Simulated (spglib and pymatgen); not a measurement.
**Mn(SbO2)2 structure problem**

The cell below is in an arbitrary setting: basis, origin, orientation and order of atoms are not standard.

```cif
data_Mn4O16Sb8
_chemical_formula_sum 'Mn4 O16 Sb8'
_space_group_name_H-M_alt 'P 1'
_space_group_IT_number 1
_cell_length_a 12.28172
_cell_length_b 8.68449
_cell_length_c 10.56268
_cell_angle_alpha 90.000
_cell_angle_beta 54.453
_cell_angle_gamma 135.000
loop_
_space_group_symop_operation_xyz
  'x, y, z'
loop_
_atom_site_label
_atom_site_type_symbol
_atom_site_fract_x
_atom_site_fract_y
_atom_site_fract_z
_atom_site_occupancy
Mn1 Mn 0.11907 0.13151 0.13145 1
Mn2 Mn 0.61907 0.13151 0.13145 1
Mn3 Mn 0.11907 0.63151 0.63145 1
Mn4 Mn 0.61907 0.63151 0.63145 1
O1 O 0.79829 0.13151 0.13145 1
O2 O 0.93985 0.63151 0.63145 1
O3 O 0.43985 0.13151 0.13145 1
O4 O 0.96734 0.83487 0.38145 1
O5 O 0.72416 0.13833 0.88145 1
O6 O 0.51398 0.42815 0.88145 1
O7 O 0.22416 0.33487 0.88145 1
O8 O 0.77080 0.92815 0.38145 1
O9 O 0.01398 0.62469 0.88145 1
O10 O 0.46734 0.12469 0.38145 1
O11 O 0.29829 0.48995 0.13145 1
O12 O 0.29829 0.63151 0.63145 1
O13 O 0.27080 0.63833 0.38145 1
O14 O 0.43985 0.27307 0.63145 1
O15 O 0.79829 0.98995 0.63145 1
O16 O 0.93985 0.77307 0.13145 1
Sb1 Sb 0.53584 0.22683 0.88145 1
Sb2 Sb 0.20230 0.53619 0.88145 1
Sb3 Sb 0.54762 0.72683 0.38145 1
Sb4 Sb 0.04762 0.39329 0.38145 1
Sb5 Sb 0.70230 0.89329 0.88145 1
Sb6 Sb 0.19052 0.03619 0.38145 1
Sb7 Sb 0.69052 0.36973 0.38145 1
Sb8 Sb 0.03584 0.86973 0.88145 1
```

Problem. What is the symmetry of this crystal? Give space group, standard cell and sites.

Solution. Tetragonal, point group 4/mmm, Pearson symbol tP28; the primitive cell holds 28 atoms. Sites, in one of the equivalent choices of origin:

Space group P4₂/mbc (No. 135); a = 8.684 Å, b = 8.684 Å, c = 6.012 Å, α = 90.00°, β = 90.00°, γ = 90.00°

| atom | site | symmetry | x | y | z |
|---|---|---|---|---|---|
| Mn | 4d | 2.22 | 0.0000 | 0.5000 | 0.2500 |
| Sb | 8h | m.. | 0.1785 | 0.1668 | 0.0000 |
| O | 8h | m.. | 0.4017 | 0.1449 | 0.0000 |
| O | 8g | ..2 | 0.1792 | 0.3208 | 0.2500 |

Coordinates from mp-19231 of the Materials Project (computed, not measured). Analysis: spglib and pymatgen, 0.01 Å.
